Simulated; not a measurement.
**Variants of one calculation on the (100) slab of GaAs (cut from a parent of space group no. 216; 4 atoms in the cell)**

```yaml
crystal:
  lattice:
    - [4.02655, 0.00000, 0.00000]
    - [-4.02655, 4.02655, 0.00000]
    - [0.00000, 0.00000, 16.31260]
  atoms:
    - { symbol: As, position: [0.50000, 0.00000, 0.36781] }
    - { symbol: As, position: [0.50000, 0.50000, 0.54406] }
    - { symbol: Ga, position: [0.00000, 0.00000, 0.63219] }
    - { symbol: Ga, position: [0.00000, 0.50000, 0.45594] }
```

Base run A: PBE, PAW files, self-consistent single point.

Its settings: basis.ecutwfc = 420 eV; kpoints.mp_grid.grid = 6 6 1; hamiltonian.xc = pbe; hamiltonian.pseudopotentials = {kind: paw} (the program's default PAW files); scf.occupations.method = gaussian; scf.occupations.width = 0.1 eV; efield.axis = 3; efield.dipole_correction = true.

The starting cell comes from a database of computed structures (which also holds hypothetical and non-ambient phases and stackings), without a prior relaxation at this level. The slab is cut from that crystal, and its faces are unrelaxed. Its lattice was rescaled in the plane by a random factor within 2.5 % of one. Spin polarisation is off, though cut faces can carry moments; the slab shows no gap.

ΔF is the free energy per atom less that of run A. 

Run A gave: largest force (eV/Å) 0.786; k-points 16; valence electrons 56.

Runs:
- B: 2 x 1 x 1 supercell, mesh divided to match; kpoints.mp_grid.grid: 6 6 1 → 3 6 1
- C: scf.convergence.dr2_threshold: default (1e-07 eV) → 0.01 eV
- D: kpoints.mp_grid.grid: 6 6 1 → 8 8 1
- E: kpoints.mp_grid.grid: 6 6 1 → 11 11 1
- F: kpoints.mp_grid.grid: 6 6 1 → 5 5 1
- G: scf.occupations.width: 0.1 eV → 0.3 eV
- H: scf.mixing.preconditioner: default (the program chose LDOS) → none
- I: crystal.periodic: default → 1 1 0
- J: scf.mixing.algorithm: default (the program chose MSR1) → anderson; scf.mixing.beta: default → 0.05

Task: What does run E change against A?

Result: The free energy drops by 1.7 meV/atom and the largest force hardly changes (0.786 to 0.778 eV/Å).

Task: What does run D change against A?

Result: The free energy rises by 1.5 meV/atom and the largest force goes from 0.786 to 0.763 eV/Å.

| run | ΔF (meV/atom) | largest force (eV/Å) | k-points | valence electrons |
|---|---|---|---|---|
| A | 0.00 | 0.786 | 16 | 56 |
| B | 0.00 | 0.786 | 8 | 112 |
| C | 0.21 | 0.788 | 16 | 56 |
| D | 1.51 | 0.763 | 25 | 56 |
| E | -1.66 | 0.778 | 36 | 56 |
| F | 0.54 | 0.810 | 9 | 56 |
| G | -12.7 | 0.731 | 16 | 56 |
| H | 0.00 | 0.785 | 16 | 56 |
| I | 0.00 | 0.785 | 16 | 56 |
| J | 0.00 | 0.786 | 16 | 56 |

Keys are those of the program.
